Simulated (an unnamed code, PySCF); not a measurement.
This PySCF input computes a B3LYP/def2-TZVPD energy:

```python
from pyscf import gto, scf, dft

mol = gto.M(
    atom='''
    C    -0.05708268    0.68111104    0.00948209
    C    -0.04523983   -0.83840280   -0.01842445
    O     0.96314195    1.39992048    0.08265507
    H    -1.01167625    1.20910978   -0.03638771
    O    -1.10523306   -1.38123355   -0.09061027
    H     0.93367193   -1.34600616    0.02925089
    H     1.82866830    0.93115153    0.12443260
    ''',
    basis='def2-tzvpd',
    charge=1,
    spin=0,
    verbose=4,
)

mf = dft.RKS(mol, xc='b3lyp').density_fit(auxbasis='def2-universal-jkfit')
mf.grids.level = 3
mf.conv_tol = 1e-9
mf.max_cycle = 100
mf.max_memory = 1500
mf.kernel()
if not mf.converged:
    mf = mf.newton()
    mf.kernel(mf.make_rdm1())
mf.analyze()
```

Write an input for the same energy in the unnamed code and say what it gives.


Input for the unnamed code:
```yaml
crystal:
  periodic: [false, false, false]
  atoms:
    - {symbol: C, position_ang: [-0.05708268, 0.68111104, 0.00948209]}
    - {symbol: C, position_ang: [-0.04523983, -0.83840280, -0.01842445]}
    - {symbol: O, position_ang: [0.96314195, 1.39992048, 0.08265507]}
    - {symbol: H, position_ang: [-1.01167625, 1.20910978, -0.03638771]}
    - {symbol: O, position_ang: [-1.10523306, -1.38123355, -0.09061027]}
    - {symbol: H, position_ang: [0.93367193, -1.34600616, 0.02925089]}
    - {symbol: H, position_ang: [1.82866830, 0.93115153, 0.12443260]}
basis:
  gaussian:
    orbitals: def2-TZVPD
hamiltonian:
  xc: {name: B3LYP}
total_charge: 1
output: {forces: true}
```
It gives -228.19105 Eh, and PySCF -228.19111 Eh, a difference of 0.06 mEh, from the treatment of integrals and grids.

It need not be the lowest isomer of its formula.
